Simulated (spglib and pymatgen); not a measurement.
**Re3Br8Cl structure problem**

Space group Cm (No. 8); a = 16.761 Å, b = 10.770 Å, c = 9.878 Å, α = γ = 90.00°, β = 119.74°

```json
[
 {"atom": "Re", "site": "4b", "symmetry": "1", "x": "0.2399", "y": "0.1135", "z": "0.1454"},
 {"atom": "Re", "site": "4b", "symmetry": "1", "x": "0.2593", "y": "0.3865", "z": "0.8538"},
 {"atom": "Re", "site": "2a", "symmetry": "m", "x": "0.3545", "y": "0.0000", "z": "0.3738"},
 {"atom": "Re", "site": "2a", "symmetry": "m", "x": "0.1458", "y": "0.5000", "z": "0.6257"},
 {"atom": "Br", "site": "4b", "symmetry": "1", "x": "0.1255", "y": "0.1593", "z": "0.2186"},
 {"atom": "Br", "site": "4b", "symmetry": "1", "x": "0.3743", "y": "0.3408", "z": "0.7819"},
 {"atom": "Br", "site": "4b", "symmetry": "1", "x": "0.3289", "y": "0.1587", "z": "0.0046"},
 {"atom": "Br", "site": "4b", "symmetry": "1", "x": "0.1682", "y": "0.3402", "z": "0.9903"},
 {"atom": "Br", "site": "2a", "symmetry": "m", "x": "0.1192", "y": "0.0000", "z": "0.9013"},
 {"atom": "Br", "site": "2a", "symmetry": "m", "x": "0.3787", "y": "0.5000", "z": "0.0985"},
 {"atom": "Br", "site": "2a", "symmetry": "m", "x": "0.2856", "y": "0.0000", "z": "0.5380"},
 {"atom": "Br", "site": "2a", "symmetry": "m", "x": "0.2149", "y": "0.5000", "z": "0.4621"},
 {"atom": "Br", "site": "2a", "symmetry": "m", "x": "0.4902", "y": "0.0000", "z": "0.3262"},
 {"atom": "Br", "site": "2a", "symmetry": "m", "x": "0.0101", "y": "0.5000", "z": "0.6726"},
 {"atom": "Br", "site": "4b", "symmetry": "1", "x": "0.3599", "y": "0.2376", "z": "0.3793"},
 {"atom": "Cl", "site": "4b", "symmetry": "1", "x": "0.1446", "y": "0.2757", "z": "0.6271"}
]
```

Task: List the spots of the zero-order Laue zone for the beam along [011].

Result: one of each Friedel pair, out to 0.51 1/Å (kinematic intensities, thin crystal, no double diffraction; above 0.5 % of the strongest):

```tsv
hkl	g (1/Å)	d (Å)	I (%)
200	0.137	7.276	99
1 1 -1	0.138	7.257	100
1 -1 1	0.187	5.354	7.3
3 1 -1	0.202	4.947	13
400	0.275	3.638	11
2 2 -2	0.276	3.629	11
0 2 -2	0.298	3.355	0.7
4 2 -2	0.318	3.149	1.2
2 -2 2	0.374	2.677	0.5
600	0.412	2.425	4.6
3 3 -3	0.413	2.419	4.9
7 1 -1	0.445	2.248	1.9
5 3 -3	0.446	2.243	2.1
4 -2 2	0.477	2.094	1.3
1 -3 3	0.478	2.092	0.8
8 2 -2	0.514	1.947	3.9
```

The structure is the DFT-relaxed one (GGA, GGA+U or r2SCAN) of Materials Project entry mp-1219236. By spglib and pymatgen, symprec 0.01 Å.
